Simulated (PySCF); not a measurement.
Gas-phase reaction: 3 SiOF₂ + 3 SiCl₂ → SiF₄ + Si₃O₃ + 2 SiCl₃F

Computed with PySCF and rigid-rotor harmonic-oscillator thermochemistry at 1 bar. † marks an energy on the PBE0/def2-TZVP geometry and frequencies; other levels use their own. MP2 freezes the core. 6-31G* has spherical d functions here. All species are closed-shell singlets. B3LYP is the form with VWN-RPA correlation. SiOF₂, Si₃O₃: computed as isolated molecules; such fragments, hydroxides, amides, oligomers or adducts are transient or little studied in the gas. MP2 isn't extrapolated to the basis-set limit; its ΔH°(298 K) is -965.1 kJ in def2-SVP and -955.5 kJ in def2-TZVPP. The harmonic model lacks anharmonicity and excited electronic states, which grow with temperature; levels with a mode under 35 cm⁻¹ are left out. Soft modes under 120 cm⁻¹ make the harmonic entropy rough for Si₃O₃.

ΔH° and ΔS° at 298 K: B3LYP/6-31G* -898 kJ, -404 J/K; HF/def2-TZVP† -1028 kJ, -400 J/K; MP2/def2-TZVPP† -956 kJ, -400 J/K; PBE/def2-SVP -874 kJ, -398 J/K; PBE/def2-TZVP† -841 kJ, -400 J/K; PBE0/def2-QZVP† -935 kJ, -400 J/K.

### Question
With the heat capacities included, give log10 K (1 bar) at 500, 800, 1000, 1400, 2000 K from B3LYP/6-31G*, HF/def2-TZVP†, MP2/def2-TZVPP†, PBE/def2-SVP, PBE/def2-TZVP†, PBE0/def2-QZVP†.

### Answer
```tsv
T (K)	B3LYP/6-31G*	HF/def2-TZVP†	MP2/def2-TZVPP†	PBE/def2-SVP	PBE/def2-TZVP†	PBE0/def2-QZVP†
500	72.9	86.6	79.1	70.7	67.1	77.0
800	38.0	46.7	42.0	36.8	34.5	40.6
1000	26.5	33.5	29.7	25.6	23.7	28.7
1400	13.5	18.5	15.8	12.9	11.6	15.1
2000	3.9	7.5	5.6	3.6	2.6	5.1
```
